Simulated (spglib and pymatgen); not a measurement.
Film: BaNaH6Ir, F-43m (No. 216), a = b = c = 7.8451 Å, α = β = γ = 90.00°.

Substrate: MgO, Fm-3m (No. 225), a = b = c = 4.1940 Å, α = β = γ = 90.00°; face (001).

**Question.** How well do low-index faces of BaNaH6Ir match MgO (001)? Give a small common cell within about 3 % in length and 1 % in angle.

**Answer.** This is not unique; one that fits is lattice matching after Zur and McGill, cells up to 250 Å², about 3 % in length and 1 % in angle, strain as put on the film; geometry alone, chemistry at the interface ignored.

```json
[
 {"film face": "(001)", "film meshes": "5", "substrate meshes": "17", "area (Å²)": "149.5", "side 1 (Å)": "12.23", "side 2 (Å)": "12.23", "angle (°)": "90.0", "strain 1 (%)": "-1.4", "strain 2 (%)": "-1.4"},
 {"film face": "(110)", "film meshes": "none", "substrate meshes": "–", "area (Å²)": "–", "side 1 (Å)": "–", "side 2 (Å)": "–", "angle (°)": "–", "strain 1 (%)": "–", "strain 2 (%)": "–"},
 {"film face": "(111)", "film meshes": "5", "substrate meshes": "15", "area (Å²)": "131.9", "side 1 (Å)": "9.38", "side 2 (Å)": "14.83", "angle (°)": "71.6", "strain 1 (%)": "-2.4", "strain 2 (%)": "+1.0"},
 {"film face": "(211)", "film meshes": "none", "substrate meshes": "–", "area (Å²)": "–", "side 1 (Å)": "–", "side 2 (Å)": "–", "angle (°)": "–", "strain 1 (%)": "–", "strain 2 (%)": "–"}
]
```

MgO: Coordinates from mp-1265 of the Materials Project (computed, not measured).

Structure: Materials Project mp-1182061, relaxed with DFT. Analysis: spglib and pymatgen, 0.01 Å.
